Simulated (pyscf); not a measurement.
`[ClH]` + `[OH][GeH]([Cl])[Cl]` → `[Cl][GeH]([Cl])[Cl]` + `[OH2]` (four-centre exchange; singlet surface; Cl–H, Ge–O broken, Cl–Ge, H–O formed). Single points on ωB97X-D3(BJ)/def2-SVP structures (PySCF, gas phase). Energies in eV from the separated reactants.

```json
[
 {"level": "ωB97X-D3(BJ)/def2-TZVP", "barrier": "0.47", "reaction energy": "-0.35"},
 {"level": "PBE/def2-TZVP", "barrier": "0.39", "reaction energy": "-0.29"},
 {"level": "r²SCAN/def2-TZVP", "barrier": "0.40", "reaction energy": "-0.26"},
 {"level": "B3LYP-D3(BJ)/def2-TZVP", "barrier": "0.48", "reaction energy": "-0.29"},
 {"level": "M06-2X/def2-TZVP", "barrier": "0.46", "reaction energy": "-0.24"},
 {"level": "HF/def2-TZVP", "barrier": "1.18", "reaction energy": "-0.24"}
]
```

The functionals in the table span 0.10 eV in this barrier, from PBE to B3LYP-D3(BJ). On the reactant side the descent ends in a complex, 0.22 eV under the separated species and 0.69 eV under the saddle at ωB97X-D3(BJ)/def2-TZVP. This is the saddle that the search found; another between the same sides may lie lower. Elements up to Kr have no core potential and no relativistic terms here.
